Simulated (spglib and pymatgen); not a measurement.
## Nd2(ReB2)3 structure problem

Space group C2/c (No. 15); a = 6.8140 Å, b = 10.6483 Å, c = 7.6251 Å, α = γ = 90.00°, β = 90.85°

```csv
atom,site,symmetry,x,y,z
Nd,8f,1,0.2671,0.1738,0.3254
Re,4e,2,0.0000,0.4162,0.2500
Re,8f,1,0.3964,0.4073,0.0873
B,8f,1,0.1970,0.0455,0.6318
B,8f,1,0.1274,0.2864,0.0197
B,8f,1,0.3953,0.0456,0.0340
```

**Question.** Which reflections appear in the electron diffraction pattern down [111]?

**Answer.** one of each Friedel pair, out to 0.78 1/Å (kinematic intensities, thin crystal, no double diffraction; above 0.5 % of the strongest):

```csv
hkl,g (1/Å),d (Å),I (%)
0 2 -2,0.323,3.100,5.3
2 -2 0,0.348,2.869,61
2 0 -2,0.391,2.559,10
1 -3 2,0.413,2.419,100
3 -3 0,0.523,1.913,6.4
2 -4 2,0.546,1.831,15
1 3 -4,0.611,1.635,18
2 2 -4,0.626,1.597,1.9
0 4 -4,0.645,1.550,3.2
4 -2 -2,0.666,1.500,1.6
3 1 -4,0.686,1.457,32
3 -5 2,0.698,1.434,69
1 -5 4,0.721,1.387,1.4
4 0 -4,0.782,1.280,4.1
```

Coordinates from mp-1190986 of the Materials Project (computed, not measured). (spglib and pymatgen; tolerance 0.01 Å.)
